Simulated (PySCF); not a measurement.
Gas-phase reaction: AlBr₃ + 4 NH ⇌ 3 HBr + AlH + 4 N

Method: PySCF energies plus ideal-gas RRHO corrections (1 bar). Table values come from the NASA 1993 polynomials. After a fit of one offset per element over all species, the range-separated, M06-2X, PBE0/def2-QZVP and CCSD(T)/def2-TZVPP enthalpies, where run, lie to one side of the table for AlBr₃ (-15 kJ/mol), AlH (-36 kJ/mol): a fault of the table's entry, another state or a shared error of the levels is possible; this was not checked at source. † marks an energy on the PBE0/def2-TZVP geometry and frequencies; other levels use their own. MP2 freezes the core. Open shells (unrestricted): NH (multiplicity 3), N (multiplicity 4); the rest are closed-shell singlets. Br: all electrons, no relativistic terms. MP2 isn't extrapolated to the basis-set limit; its ΔH°(298 K) is 903.3 kJ in def2-SVP and 980.1 kJ in def2-TZVPP. The harmonic model lacks anharmonicity and excited electronic states, which grow with temperature; levels with a mode under 35 cm⁻¹ are left out. Soft modes under 120 cm⁻¹ make the harmonic entropy rough for AlBr₃. The table's entry may be an old estimate for AlBr₃, NH, AlH (not checked at source).

```json
[
 {"level": "table", "ΔH°(298 K), kJ": "1023.1", "minus table": "-", "ΔG°(800 K), kJ": "763.1"},
 {"level": "MP2/def2-SVP†", "ΔH°(298 K), kJ": "903.3", "minus table": "-119.8", "ΔG°(800 K), kJ": "642.5"},
 {"level": "PBE/def2-SVP", "ΔH°(298 K), kJ": "1091.7", "minus table": "68.6", "ΔG°(800 K), kJ": "832.2"},
 {"level": "PBE/def2-TZVP†", "ΔH°(298 K), kJ": "1106.4", "minus table": "83.3", "ΔG°(800 K), kJ": "845.5"},
 {"level": "PBE0/def2-QZVP†", "ΔH°(298 K), kJ": "1075.7", "minus table": "52.6", "ΔG°(800 K), kJ": "814.9"},
 {"level": "PBE0/def2-TZVP", "ΔH°(298 K), kJ": "1068.5", "minus table": "45.4", "ΔG°(800 K), kJ": "807.7"},
 {"level": "ωB97M-V/def2-TZVP†", "ΔH°(298 K), kJ": "1034.7", "minus table": "11.6", "ΔG°(800 K), kJ": "773.8"},
 {"level": "ωB97X-V/def2-TZVP†", "ΔH°(298 K), kJ": "1050.9", "minus table": "27.8", "ΔG°(800 K), kJ": "790.1"}
]
```
